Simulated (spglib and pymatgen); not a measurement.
An unreduced description of a crystal follows.

```
Dy3CuGeS7
1.0
   -5.74755     7.59821     2.63280
    0.95746    -8.39242     7.75636
   10.16309    -3.93296    -3.57128
Cu Dy Ge S
2 6 2 14
Direct
  0.04913   0.17265   0.69821
  0.54913   0.17265   0.19821
  0.39587   0.30371   0.27085
  0.08555   0.04159   0.50873
  0.40785   0.94675   0.41389
  0.00269   0.81569   0.78283
  0.47873   0.52961   0.99675
  0.07357   0.39855   0.36569
  0.90865   0.50599   0.89106
  0.40865   0.83932   0.72439
  0.28764   0.50599   0.27005
  0.80769   0.65433   0.87660
  0.96498   0.27065   0.77503
  0.78764   0.83932   0.10338
  0.10801   0.01168   0.01606
  0.06718   0.59248   0.81475
  0.59092   0.07465   0.07903
  0.92450   0.75282   0.47509
  0.67098   0.91368   0.41806
  0.18399   0.69097   0.41324
  0.62903   0.07416   0.79643
  0.36265   0.27114   0.49341
  0.88492   0.43162   0.43600
  0.44789   0.33362   0.83800
```

What is the symmetry of this crystal? Give space group, standard cell and sites.

Hexagonal, point group 6, Pearson symbol hP24; the primitive cell holds 24 atoms. Sites, in one of the equivalent choices of origin:

Space group P6₃ (No. 173); a = 9.8843 Å, b = 9.8843 Å, c = 5.8148 Å, α = 90.00°, β = 90.00°, γ = 120.00°

| atom | site | symmetry | x | y | z |
|---|---|---|---|---|---|
| Dy | 6c | 1 | 0.3570 | 0.1311 | 0.2541 |
| Cu | 2a | 3.. | 0.0000 | 0.0000 | 0.1957 |
| Ge | 2b | 3.. | 0.3333 | 0.6667 | 0.3362 |
| S | 6c | 1 | 0.0985 | 0.5183 | 0.4990 |
| S | 6c | 1 | 0.1610 | 0.2590 | 0.2169 |
| S | 2b | 3.. | 0.6667 | 0.3333 | 0.4572 |

The structure is the DFT-relaxed one (GGA, GGA+U or r2SCAN) of Materials Project entry mp-558740. (spglib and pymatgen; tolerance 0.01 Å.)
